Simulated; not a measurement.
# O on Al(111): change of the work function, part 2 of 4

Aim: the work function of Al(111) at several coverages of O (fcc site), and the dipole that each adsorbate carries.

Plane-wave DFT, PBE, built-in PAW (set soft_1); PAW set soft_1.

So far, work function, upper face (eV): step 2 (the clean slab) 4.02.

## (3) Adsorbate added, k-mesh 4×4×1, coverage 0.111 ML

System of this step: Al36O (O/Al(111)). The cell holds 37 atoms: 36 Al and 1 O. Its edges and angles: a = 8.591 Å, b = 8.591 Å, c = 25.945 Å, α = 90.0°, β = 90.0°, γ = 60.0°. Vacuum lies along c.

The clean slab as it ended is repeated in the plane and the adsorbate is set on one face; the cell's size fixes the coverage, and the k-mesh shrinks with it to keep the sampling density about even. Adsorbate and upper layers relax, since the dipole depends on the height.

Contents of input.yaml:

```yaml
crystal:
  lattice:
    - [8.5913473915, 0.0, 0.0]
    - [4.2956736957, 7.4403250937, 0.0]
    - [0.0, 0.0, 25.9445657468]
  atoms:
    - { symbol: Al, position: [0.0, 0.0, 0.3468934531] }
    - { symbol: Al, position: [0.1111111111, 0.1111111111, 0.4370190159] }
    - { symbol: Al, position: [0.2222222222, 0.2222222222, 0.5250995905] }
    - { symbol: Al, position: [0.0, 0.0, 0.6150259941] }
    - { symbol: Al, position: [0.0, 0.3333333333, 0.3468934531] }
    - { symbol: Al, position: [0.1111111111, 0.4444444444, 0.4370190159] }
    - { symbol: Al, position: [0.2222222222, 0.5555555556, 0.5250995905] }
    - { symbol: Al, position: [0.0, 0.3333333333, 0.6150259941] }
    - { symbol: Al, position: [0.0, 0.6666666667, 0.3468934531] }
    - { symbol: Al, position: [0.1111111111, 0.7777777778, 0.4370190159] }
    - { symbol: Al, position: [0.2222222222, 0.8888888889, 0.5250995905] }
    - { symbol: Al, position: [0.0, 0.6666666667, 0.6150259941] }
    - { symbol: Al, position: [0.3333333333, 0.0, 0.3468934531] }
    - { symbol: Al, position: [0.4444444444, 0.1111111111, 0.4370190159] }
    - { symbol: Al, position: [0.5555555556, 0.2222222222, 0.5250995905] }
    - { symbol: Al, position: [0.3333333333, 0.0, 0.6150259941] }
    - { symbol: Al, position: [0.3333333333, 0.3333333333, 0.3468934531] }
    - { symbol: Al, position: [0.4444444444, 0.4444444444, 0.4370190159] }
    - { symbol: Al, position: [0.5555555556, 0.5555555556, 0.5250995905] }
    - { symbol: Al, position: [0.3333333333, 0.3333333333, 0.6150259941] }
    - { symbol: Al, position: [0.3333333333, 0.6666666667, 0.3468934531] }
    - { symbol: Al, position: [0.4444444444, 0.7777777778, 0.4370190159] }
    - { symbol: Al, position: [0.5555555556, 0.8888888889, 0.5250995905] }
    - { symbol: Al, position: [0.3333333333, 0.6666666667, 0.6150259941] }
    - { symbol: Al, position: [0.6666666667, 0.0, 0.3468934531] }
    - { symbol: Al, position: [0.7777777778, 0.1111111111, 0.4370190159] }
    - { symbol: Al, position: [0.8888888889, 0.2222222222, 0.5250995905] }
    - { symbol: Al, position: [0.6666666667, 0.0, 0.6150259941] }
    - { symbol: Al, position: [0.6666666667, 0.3333333333, 0.3468934531] }
    - { symbol: Al, position: [0.7777777778, 0.4444444444, 0.4370190159] }
    - { symbol: Al, position: [0.8888888889, 0.5555555556, 0.5250995905] }
    - { symbol: Al, position: [0.6666666667, 0.3333333333, 0.6150259941] }
    - { symbol: Al, position: [0.6666666667, 0.6666666667, 0.3468934531] }
    - { symbol: Al, position: [0.7777777778, 0.7777777778, 0.4370190159] }
    - { symbol: Al, position: [0.8888888889, 0.8888888889, 0.5250995905] }
    - { symbol: Al, position: [0.6666666667, 0.6666666667, 0.6150259941] }
    - { symbol: O, position: [0.1111111111, 0.1111111111, 0.6531065469] }
kpoints:
  mp_grid: { grid: [4, 4, 1] }
hamiltonian:
  xc: pbe
  pseudopotentials: { kind: paw, paw: { folder: soft_1 } }
scf:
  occupations: { method: fermi_dirac, width: 0.1 }
  convergence: { dr2_threshold: 1.0e-08 }
efield:
  axis: 3
  dipole_correction: true
  ramp_position: 0.97
  ramp_width: 0.06
relax:
  f_tol: 0.02
  max_steps: 60
  constraints:
    - { sites: [0, 1, 4, 5, 8, 9, 12, 13, 16, 17, 20, 21, 24, 25, 28, 29, 32, 33] }
output:
  write_potential: true
  write_density: true
  volumetric_format: npy
```

Started as:

```sh
dft run input.yaml --threads 2 --pin off --max-ram 4096MiB --backend cpu --events-out ev --progress --plain --runs-dir out
```

Numbers of over 12 decimals in the logs are rounded to 6 here.

Log:

```text
[...]
Crystal: 37 atoms, lattice volume = 1658.439 Å³
Basis set: ecut = 420 eV, 32409 PW (Γ), exchange–correlation on 120×120×360 points (8 copies of the dense FFT grid, shifted against one another)
Bands: 94, of which v1, the nominal top of the filled ones, is band 57 counted from 1 (56 counted from 0)
Symmetry: 6 space group operations
[...]
k-points: 4 of 16 (time reversal used)
[...]
SCF iter   1: F=—  HF=-19919.829209 eV  |F-HF|=—  |Δ(HF+E_count)|=         —  Δρ=2.55e-2  dr2=4.43e1  ethr=3.10e-3  p=-0.000 e·Å  D=-9.67e-9 V/Å  ΔV_dip=0.00 eV  dr2_dipole=3.84e-1  V_vac-E_F(+/−)=6.52/6.52 eV  ⟨swp⟩=8.2  Hψ=2222  notcnv=0  defer=5
[...]
SCF iter  10: F=-19912.658691 eV  HF=-19912.658691 eV  |F-HF|=1.27e-8  |Δ(HF+E_count)|=   7.05e-8  Δρ=2.76e-7  dr2=2.78e-9  ethr=8.77e-12  p=-0.042 e·Å  D=-4.61e-3 V/Å  ΔV_dip=0.12 eV  dr2_dipole=4.16e-10  V_vac-E_F(+/−)=4.11/3.99 eV  ⟨swp⟩=10.5  Hψ=2495  notcnv=0
SCF 1 converged in 10 iterations: F = -19912.658691 eV  dr2 = 2.78e-9
[...]
relax step   1: F+E_penalty+E_count = -19912.65869098 eV  Δ(F+E_penalty+E_count) = +0.000e0 eV  max|allowed force component| = 1.337e0 eV/Å  Δτ_max = 0.0000 Å  (10 SCF iters, accepted)
[...]
SCF iter   7: F=-19912.767126 eV  HF=-19912.767126 eV  |F-HF|=3.61e-8  |Δ(HF+E_count)|=   1.93e-7  Δρ=5.48e-7  dr2=9.43e-9  ethr=8.77e-12  p=-0.024 e·Å  D=-2.65e-3 V/Å  ΔV_dip=0.07 eV  dr2_dipole=5.72e-11  V_vac-E_F(+/−)=4.06/3.99 eV  ⟨swp⟩=11.2  Hψ=2571  notcnv=0
SCF 2 converged in 7 iterations: F = -19912.767126 eV  dr2 = 9.43e-9
[...]
relax step   2: F+E_penalty+E_count = -19912.76712580 eV  Δ(F+E_penalty+E_count) = -1.084e-1 eV  max|allowed force component| = 8.550e-1 eV/Å  Δτ_max = 0.0972 Å  (7 SCF iters, accepted)
SCF iter   1: F=—  HF=-19912.831903 eV  |F-HF|=—  |Δ(HF+E_count)|=         —  Δρ=1.49e-3  dr2=4.66e-2  ethr=1.74e-4  p=-0.024 e·Å  D=-2.65e-3 V/Å  ΔV_dip=0.07 eV  dr2_dipole=4.00e-3  V_vac-E_F(+/−)=4.05/3.98 eV  ⟨swp⟩=4.2  Hψ=1075  notcnv=0  defer=16
[...]
SCF iter   7: F=-19912.815863 eV  HF=-19912.815863 eV  |F-HF|=2.56e-8  |Δ(HF+E_count)|=   7.49e-8  Δρ=4.43e-7  dr2=3.87e-9  ethr=8.77e-12  p=-0.001 e·Å  D=-1.37e-4 V/Å  ΔV_dip=0.00 eV  dr2_dipole=3.15e-11  V_vac-E_F(+/−)=3.99/3.99 eV  ⟨swp⟩=10.5  Hψ=2641  notcnv=0
SCF 3 converged in 7 iterations: F = -19912.815863 eV  dr2 = 3.87e-9
relax step   3: F+E_penalty+E_count = -19912.81586326 eV  Δ(F+E_penalty+E_count) = -4.874e-2 eV  max|allowed force component| = 1.315e-1 eV/Å  Δτ_max = 0.0881 Å  (7 SCF iters, accepted)
[...]
relax step   4: F+E_penalty+E_count = -19912.81700353 eV  Δ(F+E_penalty+E_count) = -1.140e-3 eV  max|allowed force component| = 2.799e-2 eV/Å  Δτ_max = 0.0170 Å  (7 SCF iters, accepted)
SCF iter   1: F=—  HF=-19912.818123 eV  |F-HF|=—  |Δ(HF+E_count)|=         —  Δρ=1.33e-4  dr2=1.56e-3  ethr=1.52e-5  p=0.003 e·Å  D=3.49e-4 V/Å  ΔV_dip=-0.01 eV  dr2_dipole=4.28e-5  V_vac-E_F(+/−)=3.98/3.99 eV  ⟨swp⟩=2.2  Hψ=804  notcnv=0  defer=16
[...]
SCF iter   6: F=-19912.817742 eV  HF=-19912.817742 eV  |F-HF|=9.50e-9  |Δ(HF+E_count)|=   5.91e-8  Δρ=3.29e-7  dr2=2.53e-9  ethr=8.77e-12  p=0.003 e·Å  D=2.83e-4 V/Å  ΔV_dip=-0.01 eV  dr2_dipole=6.26e-11  V_vac-E_F(+/−)=3.98/3.99 eV  ⟨swp⟩=10.2  Hψ=2442  notcnv=0
SCF 5 converged in 6 iterations: F = -19912.817742 eV  dr2 = 2.53e-9
relax step   5: F+E_penalty+E_count = -19912.81774176 eV  Δ(F+E_penalty+E_count) = -7.382e-4 eV  max|allowed force component| = 2.599e-3 eV/Å  Δτ_max = 0.0106 Å  (6 SCF iters, accepted)
NSCF: frozen V_eff on 4 k-points
the search or the solves at the SCF's close seem to have found levels that the self-consistency loop had missed (the run counts 1). By its estimate they hold under 1e-12 electrons; where the run keeps them, the occupations were computed again with them
SCF converged after 6 iterations
Free energy (F): -19912.817742 eV
[...]
Internal energy: -19912.311103 eV  (E = F + TS)
E sigma→0 (E₀):  -19912.564423 eV
Entropy (-TS):   -0.506638 eV (-13.693 meV/atom)
Fermi energy:    0.390486 eV
Dipole field:    D = 0.000279 V/Å  (p = 0.002558 e·Å, saw-weighted, corrected)
Work function:   Φ+ = 3.9827 eV   Φ− = 3.9899 eV
[...]
--- Forces (eV/Å), atoms counted from 1 ---
  atom   1  Al     0.08748370     0.05050874     0.02906275
  atom   2  Al     0.00000000     0.00000000    -0.07758372
  atom   3  Al     0.00053144     0.00030683     0.00121482
  atom   4  Al     0.00047846     0.00027624     0.00020538
  atom   5  Al     0.00000000    -0.10101748     0.02906275
  atom   6  Al    -0.06787708    -0.03296105    -0.01588748
  atom   7  Al     0.00064278    -0.00037111    -0.00177586
  atom   8  Al     0.00000000    -0.00055247     0.00020538
  atom   9  Al     0.01844065    -0.01064671     0.04490470
  atom  10  Al    -0.00539344     0.07526381    -0.01588748
  atom  11  Al     0.00000000    -0.00061366     0.00121482
  atom  12  Al     0.00201025    -0.00116062    -0.00111095
  atom  13  Al    -0.08748370     0.05050874     0.02906275
  atom  14  Al    -0.06248365    -0.04230275    -0.01588748
  atom  15  Al    -0.00000000     0.00074221    -0.00177586
  atom  16  Al    -0.00047846     0.00027624     0.00020538
  atom  17  Al    -0.01207038    -0.00696884    -0.01945833
  atom  18  Al     0.00000000     0.00000000     0.00007944
  atom  19  Al    -0.00064278    -0.00037111    -0.00177586
  atom  20  Al    -0.00123417    -0.00071255     0.00259884
  atom  21  Al    -0.00000000     0.01393767    -0.01945833
  atom  22  Al     0.00539344     0.07526381    -0.01588748
  atom  23  Al    -0.00018993     0.00010965    -0.00033582
  atom  24  Al    -0.00000000     0.00142509     0.00259884
  atom  25  Al    -0.00000000     0.02129342     0.04490470
  atom  26  Al     0.06248365    -0.04230275    -0.01588748
  atom  27  Al    -0.00053144     0.00030683     0.00121482
  atom  28  Al    -0.00000000     0.00232124    -0.00111095
  atom  29  Al     0.01207038    -0.00696884    -0.01945833
  atom  30  Al     0.06787708    -0.03296105    -0.01588748
  atom  31  Al     0.00000000    -0.00021931    -0.00033582
  atom  32  Al     0.00123417    -0.00071255     0.00259884
  atom  33  Al    -0.01844065    -0.01064671     0.04490470
  atom  34  Al    -0.00000000     0.00000000     0.00804508
  atom  35  Al     0.00018993     0.00010965    -0.00033582
  atom  36  Al    -0.00201025    -0.00116062    -0.00111095
  atom  37  O     -0.00000000    -0.00000000    -0.00112625
  max |Σ_I F_I| component: 6.26e-6 eV/Å
--- Band table (eV) ---
  k-point 0: bands = [... 53 lower, -0.2338, -0.0581, -0.0375, -0.0174, -0.0174, 0.0675, 0.0675, 0.1581, ... 33 higher]
  k-point 1: bands = [... 53 lower, -0.0749, 0.1104, 0.1206, 0.1779, 0.2052, 0.2465, 0.5371, 0.5701, ... 33 higher]
  k-point 2: bands = [... 53 lower, 0.0245, 0.4677, 0.5233, 0.5439, 0.5988, 0.7308, 0.7924, 0.9420, ... 33 higher]
  k-point 3: bands = [... 53 lower, -0.0184, 0.2522, 0.4240, 0.5001, 0.5409, 0.7424, 0.8393, 0.9750, ... 33 higher]
--- Relaxed structure (5 steps of the walk, 5 accepted, 0 SCFs on fresh bases) ---
  F+E_penalty+E_count = -19912.81774176 eV   max|allowed force component| = 2.599e-3 eV/Å
  atoms:
    - { symbol: Al, position: [1.1111113280699718e-11, 1.1111113280699722e-11, 0.3468934531] }
    - { symbol: Al, position: [0.111111, 0.111111, 0.4370190159] }
    - { symbol: Al, position: [0.222129, 0.222129, 0.525193] }
    - { symbol: Al, position: [-0.00328878, -0.00328878, 0.616052] }
    - { symbol: Al, position: [1.1111056519297335e-11, 0.333333, 0.3468934531] }
    - { symbol: Al, position: [0.111111, 0.444444, 0.4370190159] }
    - { symbol: Al, position: [0.220150, 0.556591, 0.524169] }
    - { symbol: Al, position: [-0.00328878, 0.339911, 0.616052] }
    - { symbol: Al, position: [-2.2222224060897133e-11, 0.666667, 0.3468934531] }
    - { symbol: Al, position: [0.111111, 0.777778, 0.4370190159] }
    - { symbol: Al, position: [0.222129, 0.889076, 0.525193] }
    - { symbol: Al, position: [-0.000864782, 0.667099, 0.616333] }
    - { symbol: Al, position: [0.333333, 1.1111113280699722e-11, 0.3468934531] }
    - { symbol: Al, position: [0.444444, 0.111111, 0.4370190159] }
    - { symbol: Al, position: [0.556591, 0.220150, 0.524169] }
    - { symbol: Al, position: [0.339911, -0.00328878, 0.616052] }
    - { symbol: Al, position: [0.333333, 0.333333, 0.3468934531] }
    - { symbol: Al, position: [0.444444, 0.444444, 0.4370190159] }
    - { symbol: Al, position: [0.556591, 0.556591, 0.524169] }
    - { symbol: Al, position: [0.334862, 0.334862, 0.612276] }
    - { symbol: Al, position: [0.333333, 0.666667, 0.3468934531] }
    - { symbol: Al, position: [0.444444, 0.777778, 0.4370190159] }
    - { symbol: Al, position: [0.555732, 0.888800, 0.525340] }
    - { symbol: Al, position: [0.334862, 0.663609, 0.612276] }
    - { symbol: Al, position: [0.666667, -2.2222204306928902e-11, 0.3468934531] }
    - { symbol: Al, position: [0.777778, 0.111111, 0.4370190159] }
    - { symbol: Al, position: [0.889076, 0.222129, 0.525193] }
    - { symbol: Al, position: [0.667099, -0.000864782, 0.616333] }
    - { symbol: Al, position: [0.666667, 0.333333, 0.3468934531] }
    - { symbol: Al, position: [0.777778, 0.444444, 0.4370190159] }
    - { symbol: Al, position: [0.888800, 0.555732, 0.525340] }
    - { symbol: Al, position: [0.663609, 0.334862, 0.612276] }
    - { symbol: Al, position: [0.666667, 0.666667, 0.3468934531] }
    - { symbol: Al, position: [0.777778, 0.777778, 0.4370190159] }
    - { symbol: Al, position: [0.888800, 0.888800, 0.525340] }
    - { symbol: Al, position: [0.667099, 0.667099, 0.616333] }
    - { symbol: O, position: [0.111111, 0.111111, 0.645413] }
```

It took 2.1 min on 2 threads of Arm Neoverse V2, shared host; peak memory 2 GiB.

Relaxation path:

```tsv
step	energy less that of the first step (eV)	largest force component (eV/Å)
1	0.0000	1.3369
2	-0.1084	0.8550
3	-0.1572	0.1315
4	-0.1583	0.0280
5	-0.1591	0.0026
```

The run keeps the 6 symmetry operations that it works with, so distortions that break them were not tested.

The atoms that moved most (Å):

```tsv
atom	dx	dy	dz	length
O37	0.000	0.000	-0.200	0.200
Al32	-0.020	0.011	-0.071	0.075
Al24	0.000	-0.023	-0.071	0.075
Al20	0.020	0.011	-0.071	0.075
Al8	0.000	0.049	0.027	0.056
Al4	-0.042	-0.024	0.027	0.056
Al16	0.042	-0.024	0.027	0.056
Al12	-0.006	0.003	0.034	0.035
```

The relaxed structure:

```xyz
37
Lattice="8.5913 0.0000 0.0000 4.2957 7.4403 0.0000 0.0000 0.0000 25.9446" Properties=species:S:1:pos:R:3
Al    0.0000    0.0000    9.0000
Al    1.4319    0.8267   11.3383
Al    2.8626    1.6527   13.6259
Al   -0.0424   -0.0245   15.9832
Al    1.4319    2.4801    9.0000
Al    2.8638    3.3068   11.3383
Al    4.2823    4.1412   13.5993
Al    1.4319    2.5290   15.9832
Al    2.8638    4.9602    9.0000
Al    4.2957    5.7869   11.3383
Al    5.7276    6.6150   13.6259
Al    2.8582    4.9634   15.9905
Al    2.8638    0.0000    9.0000
Al    4.2957    0.8267   11.3383
Al    5.7276    1.6380   13.5993
Al    2.9062   -0.0245   15.9832
Al    4.2957    2.4801    9.0000
Al    5.7276    3.3068   11.3383
Al    7.1728    4.1412   13.5993
Al    4.3154    2.4915   15.8852
Al    5.7276    4.9602    9.0000
Al    7.1595    5.7869   11.3383
Al    8.5925    6.6130   13.6297
Al    5.7276    4.9375   15.8852
Al    5.7276    0.0000    9.0000
Al    7.1595    0.8267   11.3383
Al    8.5926    1.6527   13.6259
Al    5.7276   -0.0064   15.9905
Al    7.1595    2.4801    9.0000
Al    8.5913    3.3068   11.3383
Al   10.0232    4.1348   13.6297
Al    7.1398    2.4915   15.8852
Al    8.5913    4.9602    9.0000
Al   10.0232    5.7869   11.3383
Al   11.4540    6.6130   13.6297
Al    8.5969    4.9634   15.9905
O     1.4319    0.8267   16.7450
```

Numbers from this step:

- energy at zero smearing: -19912.5644 eV
- work function, upper face: 3.983 eV
- dipole along the normal: 0.002558 e·Å

Running mean over 2.338 Å of the planar mean; the ramp of the sawtooth is left out. Electron's electrostatic potential energy less the Fermi level against z:

```tsv
z (Å)	electron's electrostatic potential energy less the Fermi level (eV)
3.5	3.99
4.0	3.99
4.5	3.99
5.0	3.98
5.5	3.96
6.0	3.89
6.5	3.66
7.0	2.89
7.5	1.03
8.0	-1.01
8.5	-2.98
9.0	-3.91
9.5	-4.06
10.0	-4.08
10.5	-4.11
11.0	-4.11
11.5	-4.17
12.0	-4.30
12.5	-4.31
13.0	-4.30
13.5	-4.17
14.0	-4.14
14.5	-4.14
15.0	-4.15
15.5	-4.27
16.0	-4.28
16.5	-3.26
17.0	-1.25
17.5	0.855
18.0	2.83
18.5	3.67
19.0	3.90
19.5	3.96
20.0	3.98
20.5	3.98
21.0	3.98
21.5	3.98
22.0	3.98
22.5	3.98
```

The relaxation took 5 steps and lowered the energy by 0.16 eV; the largest force on the free atoms ends at 0.0026 eV/Å.

The covered face has 3.98 eV, -0.04 eV against the clean one; the bare back face has moved by -0.03 eV, a measure of how thin the slab is.

[end of part 2 of 4]

[Logs are printed without paths, hosts, clocks, repeated set-up lines and the standing remarks that a program may print on its own settings, such as how far it seeks lower states.]

[Hosts, paths, dates, database ids (printed as entryN), source tags and the programs' standing remarks are cut or masked in the printed files.]

[Maps of the electrostatic potential energy from the program leave out the sawtooth potential of an applied field or a dipole correction, so their vacuum need not be flat; planar profiles and work functions include it.]
